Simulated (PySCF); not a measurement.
Zn(F)(NH2) (FH2NZn), SMILES [F][Zn][NH2].

Geometry: PBE-D3(BJ)/def2-TZVP. The values are those of a single conformer.

Calculation: IEF-PCM-B3LYP/def2-SVP (PySCF).

The values are the electrostatic part of the solvation free energy, E(continuum) − E(gas) at the gas-phase geometry, in a cavity of scaled van der Waals radii (PySCF's table); cavitation and dispersion terms are not included. A continuum can't describe solvent molecules that bind to the metal. In vacuum the orbital gap is 5.71 eV. The dipole moment in vacuum is 2.64 D.

```
solvent         ε  ΔG(elec) (kcal/mol)  dipole (D)  gap (eV)
----------  -----  -------------------  ----------  --------
water       78.36                -18.2        2.81      5.91
n-hexane     1.88                 -6.4        2.73      5.75
chloroform   4.71                -12.8        2.78      5.83
```
